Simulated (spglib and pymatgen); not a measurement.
**PrZnIn: one structure**

```
CELL_PARAMETERS angstrom
      4.71067     0.00000     0.00000
     -2.35534     4.07956     0.00000
      0.00000     0.00000     7.79835
ATOMIC_POSITIONS crystal
  Pr 0.00000 0.00000 0.00000
  Pr 0.00000 0.00000 0.50000
  Zn 0.66667 0.33333 0.25000
  Zn 0.33333 0.66667 0.75000
  In 0.66667 0.33333 0.75000
  In 0.33333 0.66667 0.25000
```

Problem. Give the reciprocal lattice vectors (with 2π) and the volume of the Brillouin zone.

Solution. rows in 1/Å:
```
1.3338  0.7701  0.0000
0.0000  1.5402  0.0000
0.0000  0.0000  0.8057
```

Zone volume 1.655 Å⁻³.

Problem. How many irreducible k-points remain of a Γ-centred 11×11×6 mesh, with time reversal?

Solution. 64 of 726.

Structure: Materials Project mp-1018952, relaxed with DFT. Analysis: spglib and pymatgen, 0.01 Å.
